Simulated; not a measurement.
# ScCuPd in the AlB2 type: lattice stability ahead of a resistivity run, part 3 of 3

The plan: relax ScCuPd in the AlB2 type, check its phonons, and, if the lattice is stable, compute its Eliashberg function and ρ(T).

DFT PBE, scalar-relativistic, plane waves, PAW; PAW set soft_1.

So far, highest frequency, solved or plainly interpolated (cm⁻¹): step 5 (lattice stability: q 2×2×2, k 4×4×6) 269. Also lowest on path (cm⁻¹): step 5 -78.6. The relaxed cell has a = 4.345, c = 3.078 Å (conventional setting).

The structure was built from a prototype and need not be the compound's stable phase.

**6. Phonons: q 3×3×2, k 6×6×8**

An imaginary mode on so few k-points may come from the sampling, so the phonons are repeated with another q and k mesh.

Input file input.yaml:

```yaml
crystal:
  lattice:
    - [4.3445208677, 0.0, 0.0]
    - [-2.1722604338, 3.7624654387, 0.0]
    - [0.0, 0.0, 3.0782811932]
  atoms:
    - { symbol: Sc, position: [0.0, 0.0, 0.0] }
    - { symbol: Cu, position: [0.3333333333, 0.6666666667, 0.5] }
    - { symbol: Pd, position: [0.6666666667, 0.3333333333, 0.5] }
kpoints:
  mp_grid: { grid: [6, 6, 8] }
hamiltonian:
  xc: pbe
  pseudopotentials: { kind: paw, paw: { folder: soft_1 } }
scf:
  occupations: { method: methfessel_paxton, width: 0.2 }
output:
  eigenvalues: true
phonons:
  method: dfpt
  qmesh: [3, 3, 2]
  temperatures: { t_max: 1000, t_step: 50 }
  qpath:
    path:
      - [[0.0, 0.0, 0.0], [0.5, 0.0, 0.0], [0.33333333, 0.33333333, 0.0], [0.0, 0.0, 0.0], [0.0, 0.0, 0.5], [0.5, 0.0, 0.5], [0.33333333, 0.33333333, 0.5], [0.0, 0.0, 0.5]]
      - [[0.5, 0.0, 0.5], [0.5, 0.0, 0.0]]
      - [[0.33333333, 0.33333333, 0.5], [0.33333333, 0.33333333, 0.0]]
    npoints: 10
```

Run with:

```sh
> dft run input.yaml --threads 4 --pin off --max-ram 12288MiB --backend cpu --events-out ev --progress --plain --runs-dir out
```

Numbers of over 12 decimals in the logs are rounded to 6 here.

The program printed:

```text
[...]
Crystal: 3 atoms, lattice volume = 50.318 Å³
Basis set: ecut = 420 eV, 977 PW (Γ), exchange–correlation on 60×60×48 points (8 copies of the dense FFT grid, shifted against one another)
Bands: 29, of which v1, the nominal top of the filled ones, is band 24 counted from 1 (23 counted from 0)
Symmetry: 12 space group operations
k-points: 35 of 288 (time reversal used)
[...]
SCF iter   1: F=—  HF=-15753.143595 eV  |F-HF|=—  |Δ(HF+E_count)|=         —  Δρ=5.79e-1  dr2=3.14e2  ethr=3.10e-3  ⟨swp⟩=3.7  Hψ=3119  notcnv=0
[...]
SCF iter  16: F=-15735.357769 eV  HF=-15735.357769 eV  |F-HF|=0.00e0  |Δ(HF+E_count)|=  3.64e-12  S|Δr|=    0.00e0  Δρ=4.17e-8  dr2=1.02e-12  ethr=1.00e-12  ⟨swp⟩=4.5  Hψ=3419  notcnv=0
SCF 1 converged in 16 iterations: F = -15735.357769 eV  dr2 = 1.02e-12
[...]
SCF iter   3: F=-15735.357769 eV  HF=-15735.357769 eV  |F-HF|=5.46e-12  |Δ(HF+E_count)|=  3.64e-12  S|Δr|=    0.00e0  Δρ=1.66e-7  dr2=7.15e-12  ethr=1.00e-12  ⟨swp⟩=1.0  Hψ=2170  notcnv=0
SCF 2 converged in 3 iterations: F = -15735.357769 eV  dr2 = 7.15e-12
[...]
SCF converged after 16 iterations
[...]
Free energy (F): -15735.357769 eV
[...]
Internal energy: -15735.358683 eV  (E = F + TS)
E sigma→0 (E₀):  -15735.357997 eV
Entropy (-TS):   0.000915 eV (0.305 meV/atom)
Fermi energy:    14.274946 eV
[...]
--- Band table (eV; the first three rows and the last of 35) ---
  k-point 0: bands = [... 20 lower, 11.5664, 12.3324, 12.3324, 14.5275, 14.5275, 14.6538, 17.1794, 17.1794, ... 1 higher]
  k-point 1: bands = [... 20 lower, 11.7252, 12.2562, 12.2562, 14.8841, 14.8841, 14.9031, 16.9633, 16.9633, ... 1 higher]
  k-point 2: bands = [... 20 lower, 12.1255, 12.1255, 12.1594, 15.3940, 15.6537, 15.6537, 16.5891, 16.5891, ... 1 higher]
  k-point 34: bands = [... 20 lower, 12.2973, 13.0317, 13.0533, 14.2255, 14.6685, 14.9420, 15.3863, 17.5044, ... 1 higher]
[...]
ASR residual: 4.546e-5 → 0.000e0 eV/Å²; symmetrization residual: 9.054e-6 eV/Å²
  ASR residual per site (eV/Å²): 3.53e-5 4.55e-5 2.19e-5
  Γ frequencies (cm⁻¹): 0.00 0.00 0.00 49.59 158.84 158.84 163.67 221.41 221.41
--- Phonons (arbitrary-q DFPT): 6 irreducible q on the 3×3×2 mesh ---
[...]
interpolated dispersion: 93 rows × 9 modes
[...]
```

Run time: 1.7 min. Hardware: 4 threads of AMD EPYC 9R14 (Zen 4), shared host; peak memory 0.84 GiB; 6.4 min of CPU time.

Numbers from this step:

| Property | Result |
| --- | --- |
| share of imaginary modes in the plain interpolation between solved wavevectors | 0.0506 |
| highest frequency, solved or plainly interpolated | 272.1 cm⁻¹ |

Solved on the 3×3×2 mesh alone; all other wavevectors are interpolated. Phonon branches along the path, in cm⁻¹:

| point | branch 1 | branch 2 | branch 3 | branch 4 | branch 5 | branch 6 | branch 7 | branch 8 | branch 9 |
| --- | --- | --- | --- | --- | --- | --- | --- | --- | --- |
| Γ | 0 | 0 | 0 | 50 | 159 | 159 | 164 | 221 | 221 |
| halfway | 33 | 37 | 58 | 97 | 144 | 148 | 161 | 214 | 227 |
| M | 49 | 63 | 70 | 110 | 116 | 152 | 157 | 201 | 232 |
| halfway | 52 | 55 | 72 | 101 | 116 | 154 | 156 | 200 | 231 |
| K | 50 | 54 | 75 | 93 | 108 | 154 | 159 | 198 | 231 |
| halfway | 33 | 43 | 60 | 109 | 137 | 144 | 160 | 212 | 227 |
| Γ | 0 | 0 | 0 | 50 | 159 | 159 | 164 | 221 | 221 |
| halfway | 37 | 45 | 45 | 77 | 142 | 142 | 210 | 218 | 218 |
| A | -20 | 77 | 77 | 99 | 114 | 114 | 214 | 214 | 252 |
| halfway | -44 | 70 | 75 | 96 | 129 | 131 | 206 | 218 | 258 |
| L | -81 | 62 | 74 | 127 | 134 | 135 | 192 | 223 | 267 |
| halfway | -81 | 56 | 59 | 131 | 136 | 137 | 191 | 222 | 270 |
| H | -81 | 39 | 50 | 130 | 135 | 148 | 187 | 222 | 272 |
| halfway | -50 | 66 | 68 | 104 | 130 | 133 | 205 | 218 | 260 |
| A | -20 | 77 | 77 | 99 | 114 | 114 | 214 | 214 | 252 |
| jump to L | -81 | 62 | 74 | 127 | 134 | 135 | 192 | 223 | 267 |
| halfway | -26 | 63 | 67 | 121 | 122 | 143 | 190 | 224 | 228 |
| M | 49 | 63 | 70 | 110 | 116 | 152 | 157 | 201 | 232 |
| jump to H | -81 | 39 | 50 | 130 | 135 | 148 | 187 | 222 | 272 |
| halfway | -43 | 49 | 50 | 118 | 119 | 156 | 192 | 215 | 233 |
| K | 50 | 54 | 75 | 93 | 108 | 154 | 159 | 198 | 231 |

The phonon branches as a text plot (rows in cm⁻¹):

```
    265 |                           ***********   **      *
    250 |                      *****           ***  *      *
    235 |   **********                                ****  *****
    221 |***          ********************************    ****
    206 |   ****** ****      *    ****       ****     ****
    191 |         *         *         *******     *****   *******
    176 |                  *                           *      *
    162 |*******************                            **  *****
    147 |  ****** ******    **           ***         *******
    132 |   **       **       *    *************  ***     **
    117 |    ***** ***         ****  *       *  **  ******  ***
    103 |   *  ****   *         **  *         *  *            ***
     88 |  *      **          **  **           **
     73 |     *******  *    ** **********     ********  **      *
     59 | ********** ****     *      ***** ***    ********    ***
     44 |** ***** ***** ******            ***           *********
     29 |* *          **    * *                       *
     14 |**            ** **
      0 |*               *     *
    -15 |                       ***             **
    -30 |                          *                 *
    -45 |                           *         **             *
    -59 |                            *       *      *       *
    -74 |                             *******     **      **
         Γ     M  K      Γ       A     L  H      A|L    M|H     K
```

Lowest modes at the softest wavevector of the mesh. Modes at q = (0.333, 0.333, 0.500), with each element's share of the kinetic energy (negative means imaginary):

| mode | frequency (cm⁻¹) | Sc % | Cu % | Pd % |
| --- | --- | --- | --- | --- |
| 1 | -81.0 | 30 | 70 | 0 |
| 2 | 38.9 | 44 | 0 | 56 |
| 3 | 50.2 | 0 | 33 | 67 |
| 4 | 129.7 | 56 | 0 | 44 |
| 5 | 135.3 | 70 | 30 | 0 |
| 6 | 148.3 | 0 | 0 | 100 |

Displacements in mode 1 (-81.0 cm⁻¹), the largest set to 1, in the home cell (x, y, z of the real part, then of the imaginary part):
```
Sc1  0.00 -0.55  0.00  0.55  0.00  0.00
Cu2  0.00  0.00 -1.00  0.00  0.00  0.00
Pd3  0.00  0.00  0.00  0.00  0.00  0.00
```

Displacements in mode 4 (129.7 cm⁻¹), the largest set to 1, in the home cell (x, y, z of the real part, then of the imaginary part):
```
Sc1  0.87  0.50  0.00  0.50 -0.87  0.00
Cu2  0.00  0.00  0.00  0.00  0.00  0.00
Pd3  0.00  0.00 -0.82  0.00  0.00  0.00
```

Phonopy on the run's constants, 15x15x19 mesh, Gaussian sigma 2.7 cm⁻¹. Table of modes by wavenumber; read off at these points; values in 1/cm⁻¹/cell:

| wavenumber (cm⁻¹) | Cu | Pd | Sc |
| --- | --- | --- | --- |
| -90.0 | 6.7e-6 | 0 | 3.3e-6 |
| -80.0 | 0.00378 | 1.9e-4 | 0.00193 |
| -70.0 | 0.00556 | 2.8e-4 | 0.00255 |
| -60.0 | 0.00516 | 2.1e-4 | 0.00197 |
| -50.0 | 0.00497 | 2.0e-4 | 0.00154 |
| -40.0 | 0.00481 | 2.0e-4 | 0.00124 |
| -30.0 | 0.00427 | 2.6e-4 | 8.7e-4 |
| -20.0 | 0.00351 | 2.8e-4 | 4.4e-4 |
| -10.0 | 0.00180 | 1.4e-4 | 2.3e-4 |
| 0.0 | 3.6e-4 | 7.9e-5 | 1.2e-4 |
| 10.0 | 0.00226 | 5.6e-4 | 4.2e-4 |
| 20.0 | 0.00376 | 0.00180 | 0.00104 |
| 30.0 | 0.00731 | 0.00481 | 0.00221 |
| 40.0 | 0.0115 | 0.0111 | 0.00393 |
| 50.0 | 0.0229 | 0.0442 | 0.00641 |
| 55.2 | 0.0249 | 0.0548 | 0.00609 |
| 60.0 | 0.0290 | 0.0537 | 0.00503 |
| 70.0 | 0.0139 | 0.0315 | 0.00452 |
| 80.0 | 0.00183 | 0.00573 | 9.5e-4 |
| 90.0 | 0.00257 | 0.00821 | 5.5e-4 |
| 100.0 | 0.00250 | 0.00630 | 0.00225 |
| 110.0 | 0.00499 | 0.0125 | 0.00909 |
| 117.4 | 0.0105 | 0.0280 | 0.0215 |
| 120.0 | 0.00984 | 0.0246 | 0.0249 |
| 130.0 | 0.00624 | 0.0161 | 0.0594 |
| 131.7 | 0.00684 | 0.0147 | 0.0659 |
| 140.0 | 0.00621 | 0.0110 | 0.0429 |
| 150.0 | 0.00210 | 0.0111 | 0.0215 |
| 160.0 | 0.00119 | 0.00207 | 0.0158 |
| 170.0 | 9.1e-4 | 4.8e-4 | 0.0129 |
| 180.0 | 7.9e-4 | 3.1e-4 | 0.00604 |
| 190.0 | 0.0158 | 0.00269 | 0.00496 |
| 200.0 | 0.0266 | 0.00706 | 0.00843 |
| 210.0 | 0.0234 | 0.00879 | 0.00668 |
| 220.0 | 0.0460 | 0.0211 | 0.00784 |
| 230.0 | 0.0323 | 0.0166 | 0.00801 |
| 240.0 | 0.00117 | 4.9e-4 | 0.00863 |
| 250.0 | 6.1e-4 | 2.2e-4 | 0.0103 |
| 260.0 | 6.2e-4 | 2.4e-4 | 0.0117 |
| 270.0 | 2.1e-4 | 9.5e-5 | 0.00494 |
| 280.0 | 0 | 0 | 2.1e-6 |

No LO-TO term; unit eigenvectors of the mass-weighted matrix. The modes at Γ (shares of kinetic energy by element, %):

| mode | frequency (cm⁻¹) | symmetry | Sc % | Cu % | Pd % |
| --- | --- | --- | --- | --- | --- |
| 1 | 0.0 | unnamed | 21 | 30 | 50 |
| 2 | 0.0 | unnamed | 21 | 30 | 50 |
| 3 | 0.0 | unnamed | 21 | 30 | 50 |
| 4 | 49.6 | A2'' | 2 | 54 | 44 |
| 5 | 158.8 | E' | 77 | 2 | 20 |
| 6 | 158.8 | E' | 77 | 2 | 20 |
| 7 | 163.7 | A2'' | 77 | 16 | 7 |
| 8 | 221.4 | E' | 2 | 68 | 30 |
| 9 | 221.4 | E' | 2 | 68 | 30 |

Displacements in mode 4 (49.6 cm⁻¹), the largest set to 1:
```
Sc1  0.00  0.00  0.23
Cu2  0.00  0.00  1.00
Pd3  0.00  0.00 -0.69
```

Displacements in mode 6 (158.8 cm⁻¹), the largest set to 1:
```
Sc1  0.00  1.00  0.00
Cu2  0.00 -0.15  0.00
Pd3  0.00 -0.33  0.00
```

Among the solved wavevectors the lowest mode, translations apart, is -81 cm⁻¹, imaginary.

**7. Lattice stability: Fermi–Dirac smearing of 0.3 eV**

The phonons are repeated on the same meshes with a wide Fermi–Dirac smearing, to see whether the soft mode comes from sharp features of the Fermi surface.

Edit input.yaml of step 6 so:

```diff
@@ -15,3 +15,3 @@
 scf:
-  occupations: { method: methfessel_paxton, width: 0.2 }
+  occupations: { method: fermi_dirac, width: 0.3 }
 output:
```

The program printed:

```text
[...]
band count auto-derived: 31 (N_el = 48.0; filled up to band 24; 29 by the electrons, moments and atoms)
[...]
Crystal: 3 atoms, lattice volume = 50.318 Å³
Basis set: ecut = 420 eV, 977 PW (Γ), exchange–correlation on 60×60×48 points (8 copies of the dense FFT grid, shifted against one another)
Bands: 31, of which v1, the nominal top of the filled ones, is band 24 counted from 1 (23 counted from 0)
Symmetry: 12 space group operations
k-points: 35 of 288 (time reversal used)
[...]
SCF iter   1: F=—  HF=-15753.701131 eV  |F-HF|=—  |Δ(HF+E_count)|=         —  Δρ=5.72e-1  dr2=3.05e2  ethr=3.10e-3  ⟨swp⟩=4.2  Hψ=3363  notcnv=0
[...]
SCF iter  15: F=-15735.665416 eV  HF=-15735.665416 eV  |F-HF|=3.64e-12  |Δ(HF+E_count)|=  7.28e-12  Δρ=7.04e-8  dr2=2.43e-12  ethr=1.00e-12  ⟨swp⟩=5.2  Hψ=4329  notcnv=0
SCF 1 converged in 15 iterations: F = -15735.665416 eV  dr2 = 2.43e-12
[...]
SCF iter   8: F=-15735.665416 eV  HF=-15735.665416 eV  |F-HF|=0.00e0  |Δ(HF+E_count)|=    0.00e0  Δρ=6.60e-8  dr2=1.30e-12  ethr=1.00e-12  ⟨swp⟩=1.0  Hψ=2310  notcnv=0
SCF 2 converged in 8 iterations: F = -15735.665416 eV  dr2 = 1.30e-12
[...]
SCF converged after 15 iterations
Free energy (F): -15735.665416 eV
[...]
Internal energy: -15735.056298 eV  (E = F + TS)
E sigma→0 (E₀):  -15735.360857 eV
Entropy (-TS):   -0.609118 eV (-203.039 meV/atom)
Fermi energy:    14.267018 eV
[...]
--- Band table (eV; the first three rows and the last of 35) ---
  k-point 0: bands = [... 20 lower, 11.5145, 12.2819, 12.2819, 14.5833, 14.5833, 14.7311, 17.2982, 17.2982, ... 3 higher]
  k-point 1: bands = [... 20 lower, 11.6722, 12.2053, 12.2053, 14.9400, 14.9400, 14.9808, 17.0690, 17.0690, ... 3 higher]
  k-point 2: bands = [... 20 lower, 12.0731, 12.0731, 12.1042, 15.4568, 15.7183, 15.7183, 16.6742, 16.6742, ... 3 higher]
  k-point 34: bands = [... 20 lower, 12.2404, 12.9877, 13.0253, 14.2151, 14.7132, 14.9856, 15.3878, 17.6092, ... 3 higher]
[...]
ASR residual: 3.166e-3 → 0.000e0 eV/Å²; symmetrization residual: 5.699e-6 eV/Å²
  ASR residual per site (eV/Å²): 3.17e-3 2.79e-4 2.75e-4
  Γ frequencies (cm⁻¹): 0.00 0.00 0.00 60.81 165.06 165.93 165.93 220.27 220.27
--- Phonons (arbitrary-q DFPT): 6 irreducible q on the 3×3×2 mesh ---
[...]
interpolated dispersion: 93 rows × 9 modes
[...]
```

Elapsed: 1.8 min, on 4 threads; peak memory 0.86 GiB.

This step gave:

* share of imaginary modes in the plain interpolation between solved wavevectors: 0.0404

Solved on the 3×3×2 mesh alone; all other wavevectors are interpolated. The phonon branches at the labelled points (cm⁻¹):

| point | branch 1 | branch 2 | branch 3 | branch 4 | branch 5 | branch 6 | branch 7 | branch 8 | branch 9 |
| --- | --- | --- | --- | --- | --- | --- | --- | --- | --- |
| Γ | 0 | 0 | 0 | 61 | 165 | 166 | 166 | 220 | 220 |
| halfway | 38 | 38 | 64 | 99 | 150 | 152 | 162 | 215 | 227 |
| M | 52 | 69 | 73 | 120 | 123 | 156 | 161 | 202 | 233 |
| halfway | 56 | 64 | 75 | 114 | 126 | 155 | 162 | 204 | 231 |
| K | 58 | 62 | 78 | 108 | 125 | 153 | 166 | 204 | 230 |
| halfway | 41 | 44 | 66 | 111 | 143 | 150 | 160 | 214 | 228 |
| Γ | 0 | 0 | 0 | 61 | 165 | 166 | 166 | 220 | 220 |
| halfway | 50 | 51 | 51 | 79 | 152 | 152 | 215 | 219 | 219 |
| A | 26 | 84 | 84 | 101 | 129 | 129 | 217 | 217 | 262 |
| halfway | -33 | 77 | 79 | 104 | 139 | 146 | 208 | 222 | 264 |
| L | -72 | 75 | 76 | 133 | 141 | 150 | 192 | 226 | 269 |
| halfway | -71 | 64 | 70 | 141 | 142 | 148 | 191 | 224 | 270 |
| H | -70 | 50 | 66 | 141 | 145 | 152 | 187 | 223 | 272 |
| halfway | -40 | 72 | 76 | 111 | 140 | 147 | 207 | 222 | 265 |
| A | 26 | 84 | 84 | 101 | 129 | 129 | 217 | 217 | 262 |
| jump to L | -72 | 75 | 76 | 133 | 141 | 150 | 192 | 226 | 269 |
| halfway | 9 | 68 | 72 | 127 | 132 | 156 | 191 | 224 | 229 |
| M | 52 | 69 | 73 | 120 | 123 | 156 | 161 | 202 | 233 |
| jump to H | -70 | 50 | 66 | 141 | 145 | 152 | 187 | 223 | 272 |
| halfway | -18 | 57 | 64 | 127 | 132 | 162 | 196 | 212 | 235 |
| K | 58 | 62 | 78 | 108 | 125 | 153 | 166 | 204 | 230 |

The phonon branches as a text plot (rows in cm⁻¹):

```
    265 |                       ********************      *
    251 |                      *                    *      **
    236 |    *********        *                      *****   ****
    222 |****         ********************************    ***
    208 |   ***********            ***       ***      ****   ****
    193 |                   *         *******     *****   ****
    179 |                  *                           *      *
    165 |*********** *******                           *** ******
    150 |  *************    ***    *************  *****  **     *
    136 |    *      **         ************************   ****
    121 |    *********               *       *       *****   ****
    107 |   *    ***  *         **  *         **               **
     93 |                     **  **            **
     78 |  *  ******   *     * **********    *********  **      *
     64 |******************** *         ******       ************
     50 | * *****   *** *   ***           **           ********
     35 |  *          *    **  *                      *
     21 |**            ** **    ***             **
      7 |*               **                          *
     -8 |                          *
    -22 |                                      *             *
    -36 |                           *         *             *
    -51 |                            *       *      *      *
    -65 |                             *******     **      *
         Γ     M  K      Γ       A     L  H      A|L    M|H     K
```

Lowest modes at the softest wavevector of the mesh. The modes at q = (-0.333, -0.333, 0.500) (shares of kinetic energy by element, %) (negative means imaginary):

| mode | frequency (cm⁻¹) | Sc % | Cu % | Pd % |
| --- | --- | --- | --- | --- |
| 1 | -70.3 | 23 | 77 | 0 |
| 2 | 49.5 | 33 | 0 | 67 |
| 3 | 66.0 | 0 | 36 | 64 |
| 4 | 141.2 | 67 | 0 | 33 |
| 5 | 144.8 | 77 | 23 | 0 |
| 6 | 151.9 | 0 | 0 | 100 |

Displacements in mode 1 (-70.3 cm⁻¹), the largest set to 1, in the home cell (x, y, z of the real part, then of the imaginary part):
```
Sc1 0.00 0.47 0.00 0.47 0.00 0.00
Cu2 0.00 0.00 1.00 0.00 0.00 0.00
Pd3 0.00 0.00 0.00 0.00 0.00 0.00
```

Displacements in mode 2 (49.5 cm⁻¹), the largest set to 1, in the home cell (x, y, z of the real part, then of the imaginary part):
```
Sc1  0.67  0.39  0.00 -0.39  0.67  0.00
Cu2  0.00  0.00  0.00  0.00  0.00  0.00
Pd3  0.00  0.00  1.00  0.00  0.00  0.00
```

Among the solved wavevectors the lowest mode, translations apart, is -70.3 cm⁻¹, imaginary.

**8. Outcome**

```yaml
phonon_run_of_the_rows_without_a_label_of_their_own: PBE, q 3×3×2, k 6×6×8
softest_mode_on_the_q_mesh: -81 cm⁻¹ at q = (0.333, 0.333, 0.5)
highest_frequency_solved_or_plainly_interpolated: 272 cm⁻¹
```

In words: The lattice is dynamically unstable at this level: a mode at q = (0.333, 0.333, 0.5) is imaginary, 81i cm⁻¹, so no harmonic coupling constant or resistivity is defined for this structure. These meshes are coarse, and single modes of a metal can move by tens of cm⁻¹ with the k mesh. The coarser mesh found an imaginary mode at another wavevector, which this mesh lacks. The phonon runs are not spin-polarised. The structure was built by hand as an ordered model, and its stability against other phases was not tested.

[Logs are printed without paths, hosts, clocks, repeated set-up lines and the standing remarks that a program may print on its own settings, such as how far it seeks lower states.]

[Hosts, paths, dates, database ids (printed as entryN), source tags and the programs' standing remarks are cut or masked in the printed files.]
